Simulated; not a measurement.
# Moving the knobs of a GW run on BaSrCeSnO6 (F-43m)

A base run on BaSrCeSnO6 (F-43m), then changed inputs.

Program: an electronic-structure code. Level of theory: G0W0 on PBE, plane waves, PAW; PAW set soft_1. Results are calculated unless marked as measured.

In doubt: one-shot GW on d or f shells is unsure, so the values of those runs are not to be relied on.

## (1) The structure

It takes space group F-43m (No. 216, cubic). Conventional cell: a = 8.603 Å, b = 8.603 Å, c = 8.603 Å, α = 90.00°, β = 90.00°, γ = 90.00°. Ba has 12 O at 3.04 Å nearest. Nearest to Sr lie 12 O at 3.04 Å. Ce has 6 O at 2.22 Å nearest. Nearest to Sn lie 6 O at 2.08 Å. Nearest to O lie 1 Sn at 2.08 Å and 1 Ce at 2.22 Å and 2 Ba at 3.04 Å and 2 Sr at 3.04 Å. Farther neighbours and most contacts between anions are not listed.

The cell and positions are those that the Materials Project relaxed with its own functionals (PBE, PBE+U or r2SCAN), kept fixed. Spin-orbit coupling is left out unless a step names it.

## (2) The base run: 2×2×2 mesh, 405 empty bands, screening to 108 eV, PAW set soft_1 files

Now the one-shot GW correction: screening in the RPA, then the self-energy of the levels asked for. This step takes PAW set soft_1 files.

input.yaml

```yaml
crystal:
  lattice:
    - [0.0, 4.3014619, 4.3014619]
    - [4.3014619, 0.0, 4.3014619]
    - [4.3014619, 4.3014619, 0.0]
  atoms:
    - { symbol: Ba, position: [0.25, 0.25, 0.25] }
    - { symbol: Sr, position: [0.75, 0.75, 0.75] }
    - { symbol: Ce, position: [0.0, 0.0, 0.0] }
    - { symbol: Sn, position: [0.5, 0.5, 0.5] }
    - { symbol: O, position: [0.741921, 0.258079, 0.258079] }
    - { symbol: O, position: [0.258079, 0.741921, 0.741921] }
    - { symbol: O, position: [0.741921, 0.741921, 0.258079] }
    - { symbol: O, position: [0.258079, 0.258079, 0.741921] }
    - { symbol: O, position: [0.258079, 0.741921, 0.258079] }
    - { symbol: O, position: [0.741921, 0.258079, 0.741921] }
kpoints:
  mp_grid: { grid: [2, 2, 2] }
hamiltonian:
  xc: pbe
  pseudopotentials: { kind: paw, paw: { folder: soft_1 } }
scf:
  occupations: { method: fixed }
gw:
  n_empty_bands: 405
  ecut_chi: 108
  qp_bands: [v3, c3]
  qp_kpoints: band_edges
  screening: { model: contour_deformation }
```

On the command line:

```
> dft run input.yaml --threads 2 --pin off --max-ram 92160MiB --backend cuda --events-out ev --progress --plain --runs-dir out --devices 1 --max-vram 13GiB
```

Numbers of over 12 decimals in the logs are rounded to 6 here.

Output:

```text
GPUs: using 1 of 1 available (devices: 1).
Engine: dft, x86_64-unknown-linux-gnu
Pseudopotentials: kind: paw
Pseudopotential: Ba, paw, valence charge 10, recommended cutoff 420 eV (normal), soft_1/Ba.paw
Pseudopotential: Sr, paw, valence charge 10, recommended cutoff 420 eV (normal), soft_1/Sr.paw
Pseudopotential: Ce, paw, valence charge 12, recommended cutoff 420 eV (normal), soft_1/Ce.paw
Pseudopotential: Sn, paw, valence charge 14, recommended cutoff 420 eV (normal), soft_1/Sn.paw
Pseudopotential: O, paw, valence charge 6, recommended cutoff 420 eV (normal), soft_1/O.paw
Functional definition: PBE
  parameter kappa = 0.804
  parameter beta = 0.066725
  exchange = pbe_x(kappa = kappa, mu = beta*pi^2/3)
  correlation = pbe_c(beta = beta)
device memory: the entry about to start is reckoned to put 2.5 GiB on a device that reports 42.8 GiB free (of which the cap on the GPU budget leaves the run 13.0 GiB)
GPU FFT provider: cuFFT
GPU libraries: cuBLAS 13.8.2, cuFFT 12.4.0, cuSOLVER 12.3.4
Crystal: 10 atoms, lattice volume = 159.176 Å³
Basis set: ecut = 420 eV, 3119 PW (Γ)
Bands: 51, of which v1, the nominal top of the filled ones, is band 41 counted from 1 (40 counted from 0)
Symmetry: 24 space group operations
Space group: F-43m (ITA 216), of the structure as read, at distance tolerance 5.4e-5 Å
k-points: 3 of 8
Non-local potential: Ba, projectors of the file, l = 0: 3, l = 1: 2, l = 2: 2, l = 3: 2
Non-local potential: Sr, projectors of the file, l = 0: 3, l = 1: 2, l = 2: 2
Non-local potential: Ce, projectors of the file, l = 0: 3, l = 1: 2, l = 2: 2, l = 3: 3
Non-local potential: Sn, projectors of the file, l = 0: 2, l = 1: 2, l = 2: 2, l = 3: 1
Non-local potential: O, projectors of the file, l = 0: 2, l = 1: 2, l = 2: 1
PAW form: soft (Blöchl's): semilocal exchange-correlation on the pseudo side does not see the compensation charge
PAW one-centre angular grid: Ba, 194 points (default); XC on 64 Gauss nodes
PAW one-centre angular grid: Sr, 110 points (default); XC on 64 Gauss nodes
PAW one-centre angular grid: Ce, 590 points (default); XC on 64 Gauss nodes
PAW one-centre angular grid: Sn, 590 points (default); XC on 64 Gauss nodes
PAW one-centre angular grid: O, 110 points (default); XC on 64 Gauss nodes
Initial density: superposition of atomic densities (chi_scale 0.1, normalization cell, long waves kept (reshape's long-wave potential 0.01 eV rms))
Initial wavefunctions: pseudopotential atomic-orbital guess
GPU buffer pool allocated for 91125 grid points (all kernels)
GPU transforms: local potential and band sums: pruned to the plane-wave sphere, on 45×45×45
Functional: x = pbe(κ = 0.804, μ = 0.219515), c = pbe(β = 0.066725)
[...]
E_local      = -4542.616161  (includes V_loc(G=0)·N_el)
  E_nonlocal   = 882.840221
  E_hartree    = 1759.088391
  E_xc         = -1079.782879
  E_vxc        = -1089.819199  (∫ρ·V_xc dr)
  E_paw        = -18807.740545  (= ΣΔE_a)
  E_vpaw       = -753.357473  (= ΣTr[D̂ρ^β])
  E_aug_tail   = 0.004912  (compensation charges beyond the density's cutoff)
  E_ewald      = -5535.044051
  E_smearing   = -0.000000  (= −TS)
  E_closure    = 0.000000  (closes the sum)
  Σ components = -25510.258266   (vs F -25510.258266, Δ=0.00e0)
--- Band table (eV) ---
  k-point 0: bands = [... 37 lower, 7.7931, 8.6216, 8.6216, 8.6216, 10.9254, 11.2453, 11.2453, 11.2453, ... 6 higher]
  k-point 1: bands = [... 37 lower, 8.0408, 8.1105, 8.4804, 8.4804, 10.9292, 11.2022, 11.2022, 11.2207, ... 6 higher]
  k-point 2: bands = [... 37 lower, 7.8370, 7.9492, 7.9492, 8.5710, 10.9314, 11.1911, 11.1911, 11.2398, ... 6 higher]
--- G₀W₀: contour deformation, 6 samples at zero and on the imaginary axis and 1 off it, 8 q-points, 405 empty bands' worth ---
  eigenvalues of the whole cell's RPA ε∞ on this k-mesh (on a slab, of 1 + 4πα/V) = 4.7283, 4.7283, 4.7283; static W/v taken at q = 0 is 0.211491
  bands read: the sum over 446 bands ends inside a degenerate multiplet in 2 slots, whose members it reads at an even weight; the widest, k=0: bands 446 to 448 (counted from 1) at 1/3 each
  gw.qp_kpoints: band_edges: 3 of 3 stored k-points solved, in 1 pass; an edge of the gap read off the rows below is read off those points alone
  `?` marks the rows in doubt; gw_qp.tsv's column doubts and the gw_qp event give each row's grounds
    ik  band        ε_KS         Σx   Σc(E_QP)       V_xc       Z   E_QP_lin       E_QP  E_QP is
     0    39      8.6216   -25.6489     4.8459   -20.3595  0.7235     8.1740     8.1781  root
     0    40      8.6216   -25.6489     4.8459   -20.3595  0.7235     8.1740     8.1781  root
     0    41      8.6216   -25.6489     4.8459   -20.3595  0.7235     8.1740     8.1781  root
     0    42     10.9254   -22.4007   -12.6926   -37.2349  0.5837    13.4879    13.0670  root ?
     0    43     11.2453   -23.5068   -12.0351   -37.6558  0.5834    13.7767    13.3592  root ?
     0    44     11.2453   -23.5068   -12.0351   -37.6558  0.5834    13.7767    13.3592  root ?
     1    39      8.1105   -25.0890     4.8215   -19.7787  0.7183     7.6162     7.6217  root
     1    40      8.4804   -26.7198     3.9153   -22.6183  0.7318     8.2936     8.2942  root
     1    41      8.4804   -26.7198     3.9153   -22.6183  0.7318     8.2936     8.2942  root
     1    42     10.9292   -22.4255   -12.7033   -37.2699  0.5834    13.4928    13.0703  root ?
     1    43     11.2022   -23.4115   -12.1114   -37.6627  0.5851    13.7575    13.3420  root ?
     1    44     11.2022   -23.4115   -12.1114   -37.6627  0.5851    13.7575    13.3420  root ?
     2    39      7.9492   -25.3558     4.4152   -20.5513  0.7220     7.5567     7.5600  root
     2    40      7.9492   -25.3558     4.4152   -20.5513  0.7220     7.5567     7.5600  root
     2    41      8.5710   -25.4669     4.8115   -20.2040  0.7237     8.1154     8.1196  root
     2    42     10.9314   -22.4445   -12.7153   -37.3006  0.5831    13.4960    13.0721  root ?
     2    43     11.1911   -23.4286   -12.0221   -37.5974  0.5867    13.7484    13.3378  root ?
     2    44     11.1911   -23.4286   -12.0221   -37.5974  0.5867    13.7484    13.3378  root ?
[key lines of the parts left out:]
SCF converged after 12 iterations
Free energy (F): -25510.258266 eV
Fermi energy:    8.621555 eV
```

Run time: 7.3 s. Hardware: 1 × NVIDIA H100 80GB HBM3 (shared by 6 runs) with 2 threads of AMD EPYC 7R13 (Zen 3), shared host; peak memory 1.3 GiB.

This step gave:

```yaml
bands_summed: 446
rpa_eps_infinity_on_this_mesh_eigenvalues: 4.728, 4.728, 4.728
plane_waves_in_the_screening_matrix: 411
q_points_in_the_mesh: 8
g0w0_gap_on_the_mesh: 4.773 eV
k_of_the_valence_top: 0, 0, -0.5
k_of_the_conduction_bottom: 0, 0, 0
starting_gap_on_the_mesh: 2.304 eV
z_at_the_valence_top: 0.7318
z_at_the_conduction_bottom: 0.5837
least_direct_g0w0_gap_on_the_computed_points: 4.776 eV
```

The gap on the mesh goes from 2.30 eV to 4.77 eV, a correction of +2.47 eV, though a band edge has moved to another state. The program marks an edge row as in doubt.

## (3) Variant: plasmon pole at a typed frequency

Changes to input.yaml since step 2:

```diff
@@ -24,6 +24,7 @@
 gw:
-  n_empty_bands: 405
-  ecut_chi: 108
+  n_empty_bands: 361
+  ecut_chi: 100
   qp_bands: [v3, c3]
   qp_kpoints: band_edges
-  screening: { model: contour_deformation }
+  screening: { model: godby_needs }
+  plasmon_pole_fit_frequency: 10
```

Output:

```text
GPUs: using 1 of 1 available (devices: 1).
[...]
GPU FFT provider: cuFFT
GPU libraries: cuBLAS 13.8.2, cuFFT 12.4.0, cuSOLVER 12.3.4
Crystal: 10 atoms, lattice volume = 159.176 Å³
Basis set: ecut = 420 eV, 3119 PW (Γ)
Bands: 51, of which v1, the nominal top of the filled ones, is band 41 counted from 1 (40 counted from 0)
Symmetry: 24 space group operations
[...]
k-points: 3 of 8
[...]
GPU buffer pool allocated for 91125 grid points (all kernels)
[...]
SCF iter   1: F=—  HF=-25514.383110 eV  |F-HF|=—  |Δ(HF+E_count)|=         —  Δρ=1.24e-1  dr2=4.98e1  ethr=3.10e-3  ⟨swp⟩=4.7  Hψ=569  notcnv=0  defer=13
[...]
SCF iter  12: F=-25510.258266 eV  HF=-25510.258266 eV  |F-HF|=1.36e-8  |Δ(HF+E_count)|=   2.60e-7  Δρ=2.69e-6  dr2=1.86e-8  ethr=1.22e-10  ⟨swp⟩=12.7  Hψ=838  notcnv=0
SCF 1 converged in 12 iterations: F = -25510.258266 eV  dr2 = 1.86e-8
[...]
NSCF: frozen V_eff on 3 k-points
[...]
G₀W₀ screening: q 1/3
[... further progress lines ...]
[...]
SCF converged after 12 iterations
Free energy (F): -25510.258266 eV
[...]
Internal energy: -25510.258266 eV  (E = F + TS)
E sigma→0 (E₀):  -25510.258266 eV
Fermi energy:    8.621555 eV
[...]
--- Band table (eV) ---
  k-point 0: bands = [... 37 lower, 7.7931, 8.6216, 8.6216, 8.6216, 10.9254, 11.2453, 11.2453, 11.2453, ... 6 higher]
  k-point 1: bands = [... 37 lower, 8.0408, 8.1105, 8.4804, 8.4804, 10.9292, 11.2022, 11.2022, 11.2207, ... 6 higher]
  k-point 2: bands = [... 37 lower, 7.8370, 7.9492, 7.9492, 8.5710, 10.9314, 11.1911, 11.1911, 11.2398, ... 6 higher]
--- G₀W₀: ω_p = 10.0000 eV, 8 q-points, 361 empty bands' worth ---
[...]
GN-PPA: 318306/1045417 pairs with Re ω̃² < 0 across q-mesh
[...]
0    39      8.6216   -25.6489     5.0072   -20.3595  0.7275     8.3384     8.3394  root
     0    40      8.6216   -25.6489     5.0072   -20.3595  0.7275     8.3384     8.3394  root
     0    41      8.6216   -25.6489     5.0072   -20.3595  0.7275     8.3384     8.3394  root
     0    42     10.9254   -22.4007   -12.1824   -37.2349  0.6072    13.7164    13.5772  root ?
     0    43     11.2453   -23.5068   -11.5120   -37.6558  0.6074    14.0101    13.8823  root ?
     0    44     11.2453   -23.5068   -11.5120   -37.6558  0.6074    14.0101    13.8823  root ?
     1    39      8.1105   -25.0890     4.9786   -19.7787  0.7247     7.7774     7.7788  root
     1    40      8.4804   -26.7198     4.0781   -22.6183  0.7351     8.4570     8.4570  root
     1    41      8.4804   -26.7198     4.0781   -22.6183  0.7351     8.4570     8.4570  root
     1    42     10.9292   -22.4255   -12.1909   -37.2699  0.6070    13.7222    13.5827  root ?
     1    43     11.2022   -23.4115   -11.5997   -37.6627  0.6083    13.9863    13.8537  root ?
     1    44     11.2022   -23.4115   -11.5997   -37.6627  0.6083    13.9863    13.8537  root ?
     2    39      7.9492   -25.3558     4.5734   -20.5513  0.7294     7.7175     7.7181  root
     2    40      7.9492   -25.3558     4.5734   -20.5513  0.7294     7.7175     7.7181  root
     2    41      8.5710   -25.4669     4.9710   -20.2040  0.7283     8.2780     8.2791  root
     2    42     10.9314   -22.4445   -12.2013   -37.3006  0.6068    13.7259    13.5862  root ?
     2    43     11.1911   -23.4286   -11.5176   -37.5974  0.6096    13.9746    13.8423  root ?
     2    44     11.1911   -23.4286   -11.5176   -37.5974  0.6096    13.9746    13.8423  root ?
```

The job ended after 10 s (1 × NVIDIA H100 80GB HBM3 (shared by 6 runs) with 2 threads; peak memory 1.3 GiB; 12 s of CPU time).

The G0W0 gap on the mesh is 5.120 eV.

Against the base:

| setting | base | variant |
| --- | --- | --- |
| empty bands | 405 | 361 |
| screening cutoff (eV) | 108 | 100 |
| frequency model | contour deformation | plasmon pole |
| plasmon pole fit frequency | - | 10 |

| quantity | variant | base |
| --- | --- | --- |
| starting gap on the mesh | 2.304 | 2.304 |
| G0W0 gap on the mesh | 5.120 | 4.773 |
| least direct G0W0 gap on the computed points | 5.126 | 4.776 |
| Z at the valence top | 0.735 | 0.732 |
| Z at the conduction bottom | 0.607 | 0.584 |

## (4) Variant: starting point

This step: G0W0 on PBEsol, plane waves, PAW; PAW set soft_1.

Changes to input.yaml since step 3:

```diff
@@ -19,4 +19,4 @@
 hamiltonian:
-  xc: pbe
-  pseudopotentials: { kind: paw, paw: { folder: soft_1 } }
+  xc: pbesol
+  pseudopotentials: { kind: paw, paw: { folder: soft_1 }, xc_functional: pbe }
 scf:
@@ -28,3 +28,2 @@
   qp_kpoints: band_edges
-  screening: { model: godby_needs }
-  plasmon_pole_fit_frequency: 10
+  screening: { model: contour_deformation }
```

Output:

```text
GPUs: using 1 of 1 available (devices: 1).
[...]
GPU FFT provider: cuFFT
GPU libraries: cuBLAS 13.8.2, cuFFT 12.4.0, cuSOLVER 12.3.4
Crystal: 10 atoms, lattice volume = 159.176 Å³
Basis set: ecut = 420 eV, 3119 PW (Γ)
Bands: 51, of which v1, the nominal top of the filled ones, is band 41 counted from 1 (40 counted from 0)
Symmetry: 24 space group operations
[...]
k-points: 3 of 8
[...]
GPU buffer pool allocated for 91125 grid points (all kernels)
[...]
SCF iter   1: F=—  HF=-25171.670248 eV  |F-HF|=—  |Δ(HF+E_count)|=         —  Δρ=1.48e-1  dr2=6.62e1  ethr=3.10e-3  ⟨swp⟩=4.7  Hψ=569  notcnv=0  defer=13
[...]
SCF iter  15: F=-25166.707809 eV  HF=-25166.707809 eV  |F-HF|=9.41e-8  |Δ(HF+E_count)|=   1.85e-7  Δρ=6.16e-6  dr2=9.03e-8  ethr=1.22e-10  ⟨swp⟩=13.3  Hψ=821  notcnv=0
SCF 1 converged in 15 iterations: F = -25166.707809 eV  dr2 = 9.03e-8
[...]
G₀W₀ screening: q 1/3
[... further progress lines ...]
[...]
SCF converged after 15 iterations
Free energy (F): -25166.707809 eV
[...]
Internal energy: -25166.707809 eV  (E = F + TS)
E sigma→0 (E₀):  -25166.707809 eV
Fermi energy:    8.468509 eV
[...]
--- Band table (eV) ---
  k-point 0: bands = [... 37 lower, 7.6285, 8.4685, 8.4685, 8.4685, 10.7690, 11.0874, 11.0874, 11.0874, ... 6 higher]
  k-point 1: bands = [... 37 lower, 7.8769, 7.9495, 8.3245, 8.3245, 10.7736, 11.0429, 11.0429, 11.0579, ... 6 higher]
  k-point 2: bands = [... 37 lower, 7.6606, 7.7838, 7.7838, 8.4173, 10.7763, 11.0314, 11.0314, 11.0818, ... 6 higher]
[...]
0    39      8.4685   -25.5525     4.8680   -20.2405  0.7245     8.0205     8.0245  root
     0    40      8.4685   -25.5525     4.8680   -20.2405  0.7245     8.0205     8.0245  root
     0    41      8.4685   -25.5525     4.8680   -20.2405  0.7245     8.0205     8.0245  root
     0    42     10.7690   -22.3570   -12.6958   -37.2481  0.5861    13.4392    12.9642  root ?
     0    43     11.0874   -23.4995   -12.0467   -37.7103  0.5854    13.7226    13.2514  root ?
     0    44     11.0874   -23.4995   -12.0467   -37.7103  0.5854    13.7226    13.2514  root ?
     1    39      7.9495   -24.9881     4.8353   -19.6780  0.7193     7.4696     7.4747  root
     1    40      8.3245   -26.6694     3.9486   -22.5584  0.7329     8.1618     8.1622  root
     1    41      8.3245   -26.6694     3.9486   -22.5584  0.7329     8.1618     8.1622  root
     1    42     10.7736   -22.3936   -12.7133   -37.3012  0.5857    13.4456    12.9680  root ?
     1    43     11.0429   -23.4004   -12.1235   -37.7180  0.5872    13.7054    13.2370  root ?
     1    44     11.0429   -23.4004   -12.1235   -37.7180  0.5872    13.7054    13.2370  root ?
     2    39      7.7838   -25.2688     4.4306   -20.4796  0.7231     7.4224     7.4252  root
     2    40      7.7838   -25.2688     4.4306   -20.4796  0.7231     7.4224     7.4252  root
     2    41      8.4173   -25.3695     4.8313   -20.0879  0.7247     7.9629     7.9670  root
     2    42     10.7763   -22.4170   -12.7282   -37.3387  0.5854    13.4494    12.9698  root ?
     2    43     11.0314   -23.4184   -12.0302   -37.6506  0.5889    13.6960    13.2334  root ?
     2    44     11.0314   -23.4184   -12.0302   -37.6506  0.5889    13.6960    13.2334  root ?
```

The job ended after 11 s (1 × NVIDIA H100 80GB HBM3 (shared by 6 runs) with 2 threads; peak memory 1.2 GiB).

The G0W0 gap on the mesh is 4.802 eV.

Against the base:

| setting | base | variant |
| --- | --- | --- |
| start | PBE | PBEsol |
| empty bands | 405 | 361 |
| screening cutoff (eV) | 108 | 100 |

| quantity | variant | base |
| --- | --- | --- |
| starting gap on the mesh | 2.301 | 2.304 |
| G0W0 gap on the mesh | 4.802 | 4.773 |
| least direct G0W0 gap on the computed points | 4.806 | 4.776 |
| Z at the valence top | 0.733 | 0.732 |
| Z at the conduction bottom | 0.586 | 0.584 |

## (5) Outcome

```json
{"base": "4.77 eV, 7.3 s", "plasmon pole at a typed frequency": "5.12 eV, 10 s", "starting point": "4.80 eV, 11 s"}
```

**Reading.** Plasmon pole at a typed frequency: the gap moves by +0.35 eV. The variant differs from the base in empty bands, screening cutoff, frequency model and plasmon pole fit frequency together, so the change can't be laid to one of them. Starting point: the gap moves by +0.03 eV. The variant differs from the base in start, empty bands and screening cutoff together, so the change can't be laid to one of them. All runs here use a coarse mesh and modest cutoffs; they test settings and are not final values. The 2×2×2 mesh is coarse for this cell (its supercell is 12 Å along the shortest edge). The RPA ε∞ on it, from the PBE start, is 4.73; such meshes misread the long-range screening, most where the gap is narrow. Empty 4f levels lie among the conduction bands. Their place in the start is unsure; it enters the screening, and the edge itself where they lie low. The runs have no spin polarisation. For a closed low-spin shell that is the natural state; where a d or f shell is open it is a constraint, and the gap is then not the crystal's own. The compound holds f electrons or empty f levels, where one-shot G0W0 is unsure. The many-body steps are scalar-relativistic: spin-orbit coupling is not in them. The program marks a band-edge row as in doubt, so the gap is less sure than its digits.

[Paths, hosts, dates, memory and timing lines, banners, echoed tables and standing remarks are left out of the program output.]

[Logs are printed without paths, hosts, clocks, repeated set-up lines and the standing remarks that a program may print on its own settings, such as how far it seeks lower states.]

[Runs of the session that timed out or met a known fault of the program may be left out.]

[Cells called generated may have been cut or substituted from an entry of the Crystallography Open Database or the Materials Project.]

[Hosts, paths, dates, database ids (printed as entryN), source tags and the programs' standing remarks are cut or masked in the printed files.]
